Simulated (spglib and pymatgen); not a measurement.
Space group Fm-3m (No. 225); a = 8.108 Å, b = 8.108 Å, c = 8.108 Å, α = 90.00°, β = 90.00°, γ = 90.00°

```json
[
 {"atom": "K", "site": "8c", "symmetry": "-43m", "x": "0.2500", "y": "0.2500", "z": "0.2500"},
 {"atom": "Li", "site": "4b", "symmetry": "m-3m", "x": "0.5000", "y": "0.5000", "z": "0.5000"},
 {"atom": "Ga", "site": "4a", "symmetry": "m-3m", "x": "0.0000", "y": "0.0000", "z": "0.0000"},
 {"atom": "F", "site": "24e", "symmetry": "4m.m", "x": "0.0000", "y": "0.0000", "z": "0.2385"}
]
```

Task: With the formal charges K +1, Li +1, Ga +3, F -1, give the electrostatic site potentials and the Ewald energy per formula unit.

Result: Ewald energy -97.26 eV per K2LiGaF6 (-9384 kJ/mol). Potentials: K (8c) -9.55 V, Li (4b) -14.35 V, Ga (4a) -29.81 V, F (24e) 11.94 V (zero of potential: the cell average). This is the point-charge term alone, without repulsion, polarisation or covalency.

Structure: Materials Project mp-1111112, relaxed with DFT. By spglib and pymatgen, symprec 0.01 Å.
